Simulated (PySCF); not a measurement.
Gas-phase reaction: AlOCl + O₂ + 4 Cl₂ + 2 AlH₃ → 3 AlCl₃.H₂O

Computed with PySCF (xtb for GFN2) and rigid-rotor harmonic-oscillator thermochemistry at 1 bar. S°(298 K) at PBE0/def2-TZVP differs from the NASA 1993 table for AlOCl (+8 J/mol/K); whether the harmonic model or the table's entry is off was not settled. † marks an energy on the PBE0/def2-TZVP geometry and frequencies; other levels use their own. CCSD(T) freezes the core. Open shells (unrestricted): O₂ (multiplicity 3); the rest are closed-shell singlets. GFN2 has no spin-polarisation term. B3LYP is the form with VWN-RPA correlation. Adducts (AlCl₃.H₂O) have no counterpoise correction, and HF, PBE, BLYP, B3LYP and PBE0 lack dispersion. AlH₃, AlCl₃.H₂O: computed as isolated molecules; such fragments, hydroxides, amides, oligomers or adducts are transient or little studied in the gas. CCSD(T) isn't extrapolated to the basis-set limit; its ΔH°(298 K) is -2886.9 kJ in def2-SVP and -2833.1 kJ in def2-TZVPP. The harmonic model lacks anharmonicity and excited electronic states, which grow with temperature; levels with a mode under 35 cm⁻¹ are left out. Soft modes under 120 cm⁻¹ make the harmonic entropy rough for AlCl₃.H₂O. Warning, large T1 diagnostic: AlOCl (CCSD(T)/def2-TZVPP†).

ΔH° and ΔS° at 298 K: B3LYP/def2-TZVP† -2651 kJ, -636 J/K; CCSD(T)/def2-TZVPP† -2833 kJ, -636 J/K; GFN2-xTB -2332 kJ, -558 J/K.

Problem. With the heat capacities included, give log10 K (1 bar) at 600, 800, 1200, 1400, 1800 K from B3LYP/def2-TZVP†, CCSD(T)/def2-TZVPP†, GFN2-xTB.

Solution. 
```json
[
 {"T (K)": "600", "B3LYP/def2-TZVP†": "197.9", "CCSD(T)/def2-TZVPP†": "213.8", "GFN2-xTB": "174.4"},
 {"T (K)": "800", "B3LYP/def2-TZVP†": "140.6", "CCSD(T)/def2-TZVPP†": "152.5", "GFN2-xTB": "124.1"},
 {"T (K)": "1200", "B3LYP/def2-TZVP†": "83.4", "CCSD(T)/def2-TZVPP†": "91.3", "GFN2-xTB": "74.0"},
 {"T (K)": "1400", "B3LYP/def2-TZVP†": "67.1", "CCSD(T)/def2-TZVPP†": "73.9", "GFN2-xTB": "59.8"},
 {"T (K)": "1800", "B3LYP/def2-TZVP†": "45.5", "CCSD(T)/def2-TZVPP†": "50.8", "GFN2-xTB": "40.9"}
]
```
